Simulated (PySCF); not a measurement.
Gas-phase reaction: GeH₂Cl₂ + Cl₂ = GeCl₄ + 2 H

Energies from PySCF (xtb for GFN2), thermal terms from the rigid-rotor harmonic-oscillator model, ideal gas at 1 bar. † marks an energy on the PBE0/def2-TZVP geometry and frequencies; other levels use their own. MP2 freezes the core. 6-31G* has spherical d functions here. Open shells (unrestricted): H (multiplicity 2); the rest are closed-shell singlets. GFN2 has no spin-polarisation term. B3LYP is the form with VWN-RPA correlation. Ge: all electrons, no relativistic terms. MP2 isn't extrapolated to the basis-set limit.

```tsv
level	ΔH°(298 K), kJ
B3LYP/6-31G*	157
GFN2-xTB	[?]
MP2/def2-SVP†	64
PBE0/def2-SVP†	[?]
r2SCAN/def2-TZVP†	130
```

Problem. What belongs in the gaps?

Solution. 
- GFN2-xTB, ΔH°(298 K), kJ: 270
- PBE0/def2-SVP†, ΔH°(298 K), kJ: 111
